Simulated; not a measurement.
Quick settings and what they miss: Nb₃Ga₂ (P1, 10 atoms in the cell)

Self-consistent single point.

```xyz
10
Lattice="6.9209 0.0000 0.0000 0.0000 6.9209 0.0000 0.0000 0.0000 3.5206" Properties=species:S:1:pos:R:3 pbc="T T T"
Nb    -0.0507    -0.0404     0.0389
Nb     3.4626     3.4729     0.0665
Nb     1.2007     4.6842     1.8096
Nb     5.6470     2.3051     1.7233
Nb     2.2896     1.1929     1.7069
Nb     4.6804     5.6725     1.8195
Ga     2.6135     6.0670    -0.0445
Ga     4.2856     0.8501    -0.1065
Ga     0.8943     2.5427    -0.0019
Ga     6.1211     4.3973     0.0293
```

Computed with PBEsol, default PAW files made with PBE (plane waves).

Base settings: basis.ecutwfc = 420 eV; kpoints.mp_grid.grid = 5 5 8; hamiltonian.xc = pbesol; hamiltonian.pseudopotentials = {kind: paw} (the program's default PAW files); scf.occupations.method = gaussian; scf.occupations.width = 0.1 eV.

Tight run (finer mesh or higher cutoff; not a proven limit): basis.ecutwfc: 420 eV → 590 eV; kpoints.mp_grid.grid: 5 5 8 → 7 7 11; scf.convergence.dr2_threshold: default (1e-07 eV) → 1e-09 eV. It gave Fermi level (on the code's own zero) 15.72 eV; pressure -4.06 GPa; largest force (vector length) 1.333 eV/Å.

Quick runs, as changes from the base:
- A: the base itself
- B: basis.ecutwfc: 420 eV → 210 eV; kpoints.mp_grid.grid: 5 5 8 → 8 8 8; hamiltonian.xc: pbesol → lda; scf.occupations.method: gaussian → fermi_dirac; scf.occupations.width: 0.1 eV → 0.2 eV; kpoints.mp_grid.shift: default → 0.5 0.5 0.5 [LDA (PW92)]
- C: basis.ecutwfc: 420 eV → 295 eV; kpoints.mp_grid.grid: 5 5 8 → 8 8 8
- D: basis.ecutwfc: 420 eV → 210 eV; kpoints.mp_grid.grid: 5 5 8 → 2 2 2; scf.occupations.width: 0.1 eV → 0.5 eV; kpoints.mp_grid.shift: default → 0.5 0.5 0.5
- E: basis.ecutwfc: 420 eV → 250 eV; kpoints.mp_grid.grid: 5 5 8 → 6 6 6; hamiltonian.xc: pbesol → lda; scf.convergence.dr2_threshold: default (1e-07 eV) → 0.0001 eV [LDA (PW92)]
- F: basis.ecutwfc: 420 eV → 295 eV; kpoints.mp_grid.grid: 5 5 8 → 4 4 4; hamiltonian.xc: pbesol → lda; scf.occupations.method: gaussian → fermi_dirac; scf.occupations.width: 0.1 eV → 0.136 eV; scf.convergence.dr2_threshold: default (1e-07 eV) → 0.0001 eV [LDA (PW92)]

Energies are extrapolated to zero smearing width, which holds to low order in the width alone.

Dashes: energy of B, E, F, another energy zero; time of D, F, under 30 s.

† marks runs with another functional, U, potentials or spin treatment: their distance from the tight run is not a convergence error alone.

The count of work is k-points × plane waves × bands × iterations; it is no time. Core times come from one kind of shared machine and are given to one figure; runs under 30 s give none.

Pressures in the table are the program's without its Pulay estimate, at a fixed set of plane waves; the tight run's value above holds the estimate.

The starting cell comes from a database of computed structures (which also holds hypothetical and non-ambient phases and stackings), without a prior relaxation at this level. Its atoms were displaced at random from the sites of space group no. 127. Spin polarisation is off. In the base run, with a pressure of about -4 GPa the cell is away from its equilibrium volume at this level. In the base run, forces exceed 1 eV/Å.

```csv
run,energy less tight (meV/atom),pressure less tight (GPa),largest miss in a force vector (eV/Å),count of work / tight,core time / tight (rough)
A,1.0,-0.01,0.027,0.16,0.3
B†,–,-158.52,0.262,0.17,0.2
C,91.5,-8.27,0.029,0.25,0.3
D,3203.3,-152.76,0.284,0.0026,–
E†,–,-51.98,0.191,0.062,0.09
F†,–,-12.44,0.104,0.026,–
```

Among the runs at the tight run's level, the energy misses run from 1.0 to 3203.3 meV/atom.

Keys are those of the program.
